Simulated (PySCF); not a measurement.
Members of the series nitrenes, diatomics and small unsaturated species; each row names its spin state. All species are isolated molecules in the gas phase. One relaxed conformer stands for each flexible species; it need not be the lowest. Strings in code marks are SMILES.

These are B3LYP-D3(BJ)/def2-TZVP (PySCF) values and carry that method's errors. B3LYP has the VWN-RPA correlation part, as in Gaussian. 

```csv
species,dipole moment (D),highest occupied spin orbital (eV)
multiplicity 3 (`[Si]=[Si]` (lower triplet)),0.00,-5.57
multiplicity 1 (`[C]=C` (lower singlet)),2.50,–
multiplicity 3 (`C=[Si]` (excited triplet)),___,-4.57
multiplicity 1 (`Cl[B]` (lower singlet)),1.62,–
multiplicity 3 (`[Si-]#[O+]` (excited triplet)),___,-4.70
multiplicity 1 (`O=[SiH2]` (lower singlet)),3.69,–
multiplicity 3 (`C=N` (excited triplet)),___,-5.24
multiplicity 3 (`[SiH+]` (excited triplet)),–,-13.04
```

### Question
Some entries are withheld; supply them.

### Answer

- multiplicity 3 (`C=[Si]` (excited triplet)), dipole moment (D): 1.57
- multiplicity 3 (`[Si-]#[O+]` (excited triplet)), dipole moment (D): 2.61
- multiplicity 3 (`C=N` (excited triplet)), dipole moment (D): 0.95
